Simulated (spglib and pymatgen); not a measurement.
```
CELL_PARAMETERS angstrom
      0.00000     5.04530     5.04530
      5.04530     0.00000     5.04530
      5.04530     5.04530     0.00000
ATOMIC_POSITIONS crystal
  Tm 0.62500 0.62500 0.12500
  Tm 0.62500 0.12500 0.62500
  Tm 0.62500 0.62500 0.62500
  Tm 0.12500 0.62500 0.62500
  Pt 0.12500 0.12500 0.12500
  Pt 0.62500 0.12500 0.12500
  Pt 0.12500 0.12500 0.62500
  Pt 0.12500 0.62500 0.12500
  O  0.03177 0.46823 0.46823
  O  0.21823 0.78177 0.21823
  O  0.46823 0.03177 0.03177
  O  0.78177 0.21823 0.78177
  O  0.46823 0.03177 0.46823
  O  0.21823 0.21823 0.78177
  O  0.03177 0.46823 0.03177
  O  0.78177 0.78177 0.21823
  O  0.46823 0.46823 0.03177
  O  0.78177 0.21823 0.21823
  O  0.03177 0.03177 0.46823
  O  0.21823 0.78177 0.78177
  O  0.75000 0.75000 0.75000
  O  0.50000 0.50000 0.50000
```

Give the reciprocal lattice vectors (with 2π) and the volume of the Brillouin zone.

rows in 1/Å:
```
-0.6227   0.6227   0.6227
 0.6227  -0.6227   0.6227
 0.6227   0.6227  -0.6227
```

Zone volume 0.9657 Å⁻³.

Reduce the Γ-centred 4×4×4 Monkhorst–Pack mesh by symmetry and time reversal: how many points are left?

8 of 64.

Coordinates from mp-1101257 of the Materials Project (computed, not measured). Worked out with spglib and pymatgen to 0.01 Å.
